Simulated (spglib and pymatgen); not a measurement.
Simulated powder pattern, Cu Kα, λ = 1.54184 Å (kinematic, ideal powder, no thermal factors, no anomalous dispersion; the 14 strongest lines at most, above 1 %, up to 2θ = 90°):

```csv
2θ (°),I/Imax (%)
17.75,20
22.91,58
30.00,61
34.32,100
35.07,39
42.94,45
47.51,17
49.22,16
50.55,16
56.09,50
62.34,15
64.06,19
68.44,13
88.73,15
```

Problem. Pick the candidate that matches the pattern.
(A) CeSi3Os, I4mm (No. 107), a = b = 4.2126 Å, c = 9.9912 Å, α = β = γ = 90.00°
(B) CeSi3Rh, I4mm (No. 107), a = b = 4.2214 Å, c = 9.8281 Å, α = β = γ = 90.00°
(C) Si4P4Os, P1 (No. 1), a = 4.9596 Å, b = 5.6323 Å, c = 6.1856 Å, α = 85.64°, β = 68.35°, γ = 70.86°
(D) Lu(SiOs)2, I4/mmm (No. 139), a = b = 4.1561 Å, c = 9.4294 Å, α = β = γ = 90.00°

Solution. A, CeSi3Os, I4mm (No. 107), a = b = 4.2126 Å, c = 9.9912 Å, α = β = γ = 90.00°

Other candidates: Lu(SiOs)2, DFT-relaxed, Materials Project mp-12101; CeSi3Rh, DFT-relaxed, Materials Project mp-1070394; Si4P4Os, DFT-relaxed, Materials Project mp-1206699.

Structure: Materials Project mp-1068364, relaxed with DFT. Worked out with spglib and pymatgen to 0.01 Å.
